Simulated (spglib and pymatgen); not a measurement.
```cif
data_B2Rh3Tb
_chemical_formula_sum 'Tb1 B2 Rh3'
_space_group_name_H-M_alt 'P6/mmm'
_space_group_IT_number 191
_space_group_name_Hall '-P 6 2'
_cell_length_a 5.37984
_cell_length_b 5.37984
_cell_length_c 3.14173
_cell_angle_alpha 90.000
_cell_angle_beta 90.000
_cell_angle_gamma 120.000
loop_
_atom_site_label
_atom_site_type_symbol
_atom_site_symmetry_multiplicity
_atom_site_Wyckoff_symbol
_atom_site_fract_x
_atom_site_fract_y
_atom_site_fract_z
_atom_site_occupancy
Tb1 Tb 1 b 0.00000 0.00000 0.50000 1
B1 B 2 d 0.33333 0.66667 0.50000 1
Rh1 Rh 3 f 0.00000 0.50000 0.00000 1
```

**Question.** What layers does a cut along (101) meet, and what is the surface unit cell?

**Answer.** Surface mesh 5.380 Å × 6.230 Å, angle 115.6°, area 30.23 Å². The stacking repeats (up to a lateral shift) every 2.605 Å. Layers (atoms within 0.1 Å grouped), per mesh:

```tsv
layer	height (Å)	atoms	gap to next (Å)
1	0.00	Rh2 Tb	0.87
2	0.87	B	0.43
3	1.30	Rh	0.43
4	1.74	B	0.87
```

The structure is the DFT-relaxed one (GGA, GGA+U or r2SCAN) of Materials Project entry mp-1072051. By spglib and pymatgen, symprec 0.01 Å.
